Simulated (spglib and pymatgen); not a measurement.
# TbSbIr in Pnma

Space group Pnma (No. 62); a = 7.1902 Å, b = 4.5226 Å, c = 7.8528 Å, α = 90.00°, β = 90.00°, γ = 90.00°

```tsv
atom	site	symmetry	x	y	z
Tb	4c	.m.	0.0125	0.2500	0.6941
Sb	4c	.m.	0.1788	0.2500	0.0878
Ir	4c	.m.	0.2934	0.2500	0.4125
```

Problem. What layers does a cut along (011) meet, and what is the surface unit cell?

Solution. Surface mesh 7.190 Å × 9.062 Å, angle 90.0°, area 65.16 Å². The stacking repeats (up to a lateral shift) every 3.919 Å. Layers (atoms within 0.1 Å grouped), per mesh:

| layer | height (Å) | atoms | gap to next (Å) |
|---|---|---|---|
| 1 | 0.00 | Sb2 Ir2 | 1.10 |
| 2 | 1.10 | Tb2 | 0.44 |
| 3 | 1.54 | Tb2 | 1.10 |
| 4 | 2.65 | Ir2 Sb2 | 1.27 |

Coordinates from mp-1208331 of the Materials Project (computed, not measured). Analysis: spglib and pymatgen, 0.01 Å.
